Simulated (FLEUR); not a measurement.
FLEUR run on KCl (I4mm, 2 atoms in the cell): self-consistent single point.

Computed with FLEUR with PBE, all-electron FLAPW (FLEUR), scalar-relativistic valence.

The change in words: lattice scaled by 0.98; Kmax: 3.8 1/bohr → 4.65 1/bohr; Gmax: 11.4 1/bohr → 14 1/bohr; GmaxXC: 11.4 1/bohr → 14 1/bohr. Reference geometry:
```xyz
2
Lattice="0.0000 3.1356 3.1356 3.1356 0.0000 3.1356 3.1356 3.1356 0.0000" Properties=species:S:1:pos:R:3 pbc="T T T"
K      0.0000     0.0000     0.0500
Cl     3.1356     3.1356     3.1356
```

Reference input (self-consistent single point, DFT, PBE, all-electron FLAPW (FLEUR), scalar-relativistic valence): Kmax = 3.8 1/bohr; GmaxXC = 11.4 1/bohr; xcFunctional = pbe; jspins = 1; l_soc = F; mode = hist; fermiSmearingEnergy = 0.00073499 Htr; mesh (inpgen div1-3) = 3 3 3; inpgen gamma flag = false; Gmax = 11.4 1/bohr; numbands = 0; maxIterBroyd = 99. This run's input differs from it in these lines:

```diff
@@ -3,5 +3,5 @@
 &input film=f /
-0.0000000000 5.9253590960 5.9253590960
-5.9253590960 0.0000000000 5.9253590960
-5.9253590960 5.9253590960 0.0000000000
+0.0000000000 5.8068524810 5.8068524810
+5.8068524810 0.0000000000 5.8068524810
+5.8068524810 5.8068524810 0.0000000000
 1.0
@@ -23,3 +23,3 @@
    <calculationSetup>
-      <cutoffs Kmax="3.8" Gmax="11.4" GmaxXC="11.4" numbands="0"/>
+      <cutoffs Kmax="4.65" Gmax="14.0" GmaxXC="14.0" numbands="0"/>
       <scfLoop itmax="60" minDistance="0.00001" maxIterBroyd="99" imix="Anderson" alpha="0.05" precondParam="0.0" spinf="2.0"/>
@@ -43,5 +43,5 @@
          <bravaisMatrix>
-            <row-1>    0.0000000000000000     5.9253590960000002     5.9253590960000002</row-1>
-            <row-2>    5.9253590960000002     0.0000000000000000     5.9253590960000002</row-2>
-            <row-3>    5.9253590960000002     5.9253590960000002     0.0000000000000000</row-3>
+            <row-1>    0.0000000000000000     5.8068524810000000     5.8068524810000000</row-1>
+            <row-2>    5.8068524810000000     0.0000000000000000     5.8068524810000000</row-2>
+            <row-3>    5.8068524810000000     5.8068524810000000     0.0000000000000000</row-3>
          </bravaisMatrix>
```

The program printed (abridged):

```
 Iteration:     1   Distance:       4.61178486 me/bohr^3
 Iteration:     2   Distance:       4.08619104 me/bohr^3
 Iteration:     3   Distance:       1.60023456 me/bohr^3
 Iteration:     4   Distance:       0.92190126 me/bohr^3
 Iteration:     5   Distance:       0.35861721 me/bohr^3
   [... 6 lines left out ...]
 Iteration:    12   Distance:       0.00034463 me/bohr^3
 Iteration:    13   Distance:       0.00003439 me/bohr^3
 Iteration:    14   Distance:       0.00003459 me/bohr^3
 Iteration:    15   Distance:       0.00000591 me/bohr^3
 Reset of history
 Run finished successfully
 Stop message:
   Structural relaxation: new displacements generated

[file out, last iteration]
             iter=     16
[...]
          total density-effective poten   -1.6782047562E+03
          total charge density-energy d   -6.1717439984E+01
 Updated energy parameters for spin:           1
[...]
 fermi energy and band-weighting factors:

[...]
FERMIE:
          first approx. to ef    (T=0)  :   0.012048 htr   (energy of the highest occ. eigenvalue)
          number of occ. states  (T=0)  :         48
          first approx. to seigv (T=0)  :  -5.114930 htr
          sum of weights of occ. states :   8.000000
          sum of semicore charge        :   0.000000 e
FERHIS:  Fermi-Energy by histogram:
          bandgap                     :   0.201162 htr
   [... lines left out ...]
          charge neutrality (T=0)     :   0.000000    (zero if the highest occ. eigenvalue is "entirely" occupied)
 Direct bandgap for spin            1 :   0.20116180151979152       Htr
 ---->    free energy=                     -1063.7711281965 htr
   [... lines left out ...]
      extrapolation for T->0
 ---->    total electron energy=           -1063.7711281965 htr
 ***** TOTAL FORCES ON ATOMS *****
 TOTAL FORCE FOR ATOM TYPE=  1  X=  0.000   Y=  0.000   Z=  0.093
                       FX_TOT= 0.000000 FY_TOT= 0.000000 FZ_TOT=-0.001789
 TOTAL FORCE FOR ATOM TYPE=  2  X=  5.807   Y=  5.807   Z=  5.807
                       FX_TOT= 0.000000 FY_TOT= 0.000000 FZ_TOT= 0.001821
```

The run converged in 15 iterations. FLEUR gives forces in its relaxation mode, with a further iteration, so its stop message speaks of a relaxation. Against the reference run the free energy rises by 17.2 meV/atom and the gap on the mesh goes from 5.255 to 5.474 eV.

The starting cell has typed, rounded lattice constants, without a prior relaxation at this level. Its lattice was rescaled by up to half a per cent. One atom was moved a little off its site on purpose. For this run, on top of that: lattice scaled by 0.98. Values depend on the basis (sphere radii, cutoffs, local orbitals), which need not be converged.

Cost on one core of a shared machine: roughly 40 s.
